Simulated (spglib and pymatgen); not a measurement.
Space group I4/mmm (No. 139); a = 3.9174 Å, b = 3.9174 Å, c = 13.9522 Å, α = 90.00°, β = 90.00°, γ = 90.00°

```csv
atom,site,symmetry,x,y,z
Rb,2a,4/mmm,0.0000,0.0000,0.0000
Co,4d,-4m2,0.0000,0.5000,0.2500
Se,4e,4mm,0.0000,0.0000,0.3441
```

Compute the powder pattern for Cu Kα1 radiation (λ = 1.54056 Å).

Simulated powder pattern, Cu Kα1, λ = 1.54056 Å (kinematic, ideal powder, no thermal factors, no anomalous dispersion; the 30 strongest lines at most, above 1 %, up to 2θ = 90°):

```
2θ (°)  d (Å)  I/Imax (%)       hkl
------  -----  ----------  --------
12.68   6.976          33     (002)
25.52   3.488         6.1     (004)
29.79   2.996         100     (103)
32.29   2.770          10     (110)
34.82   2.575          25     (112)
38.69   2.325         2.4     (006)
39.62   2.273         2.5     (105)
41.60   2.169          15     (114)
46.31   1.959          33     (200)
48.22   1.886         4.1     (202)
51.25   1.781          46     (116)
52.42   1.744         3.8     (008)
53.62   1.708         2.8     (204)
56.05   1.639          32     (213)
61.89   1.498         2.6     (206)
62.55   1.484         1.3     (215)
64.60   1.441         8.4     (109)
67.02   1.395         1.3  (0 0 10)
67.58   1.385          10     (220)
72.51   1.303         5.4     (208)
75.57   1.257         6.7     (303)
76.89   1.239         1.8     (310)
78.33   1.220         4.1     (312)
79.34   1.207         1.5  (1 0 11)
80.68   1.190         1.4     (226)
82.58   1.167         3.6     (314)
82.98   1.163         2.2  (0 0 12)
83.13   1.161         8.4     (219)
85.35   1.136         2.6  (2 0 10)
89.58   1.093          18     (316)
```

Coordinates from mp-570091 of the Materials Project (computed, not measured). By spglib and pymatgen, symprec 0.01 Å.
